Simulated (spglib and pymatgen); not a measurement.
Film: LiIrF6, R-3, hexagonal axes (No. 148), a = b = 4.9474 Å, c = 13.5443 Å, α = β = 90.00°, γ = 120.00°.

Substrate: ZnO, P6₃mc (No. 186), a = b = 3.2373 Å, c = 5.2221 Å, α = β = 90.00°, γ = 120.00°; face (100).

### Question
How well do low-index faces of LiIrF6 match ZnO (100)? Give a small common cell within about 3 % in length and 1 % in angle.

### Answer
This is not unique; one that fits is lattice matching after Zur and McGill, cells up to 250 Å², about 3 % in length and 1 % in angle, strain as put on the film; geometry alone, chemistry at the interface ignored.

```json
[
 {"film face": "(001)", "film meshes": "8", "substrate meshes": "10", "area (Å²)": "169.1", "side 1 (Å)": "8.32", "side 2 (Å)": "20.33", "angle (°)": "89.3", "strain 1 (%)": "-2.9", "strain 2 (%)": "+2.7"},
 {"film face": "(100)", "film meshes": "none", "substrate meshes": "–", "area (Å²)": "–", "side 1 (Å)": "–", "side 2 (Å)": "–", "angle (°)": "–", "strain 1 (%)": "–", "strain 2 (%)": "–"},
 {"film face": "(110)", "film meshes": "5", "substrate meshes": "11", "area (Å²)": "186.0", "side 1 (Å)": "8.32", "side 2 (Å)": "22.53", "angle (°)": "83.0", "strain 1 (%)": "-2.9", "strain 2 (%)": "-1.0"},
 {"film face": "(012)", "film meshes": "2", "substrate meshes": "3", "area (Å²)": "50.7", "side 1 (Å)": "5.22", "side 2 (Å)": "9.71", "angle (°)": "90.0", "strain 1 (%)": "-2.3", "strain 2 (%)": "-1.8"}
]
```

ZnO: The structure is the DFT-relaxed one (GGA, GGA+U or r2SCAN) of Materials Project entry mp-2133.

Coordinates from mp-11172 of the Materials Project (computed, not measured). (spglib and pymatgen; tolerance 0.01 Å.)
